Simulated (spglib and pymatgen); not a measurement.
Space group P4/mmm (No. 123); a = b = 3.947 Å, c = 9.741 Å, α = β = γ = 90.00°

```tsv
atom	site	symmetry	x	y	z
Yb	1a	4/mmm	0.0000	0.0000	0.0000
Bi	2h	4mm	0.5000	0.5000	0.2489
I	1b	4/mmm	0.0000	0.0000	0.5000
O	4i	2mm.	0.0000	0.5000	0.1440
```

Task: Do the factor-group analysis of the Γ-point phonons.

Result: Point group 4/mmm, 8 atoms in the primitive cell, 24 modes. Γ = 2A1g + B1g + 3Eg + 4A2u + B2u + 5Eu. Acoustic: A2u + Eu. IR active: 3A2u + 4Eu. Raman active: 2A1g + B1g + 3Eg. Silent: B2u. (Labels as in phonopy's character tables, standard setting.)

Coordinates from mp-628599 of the Materials Project (computed, not measured). (spglib and pymatgen; tolerance 0.01 Å.)
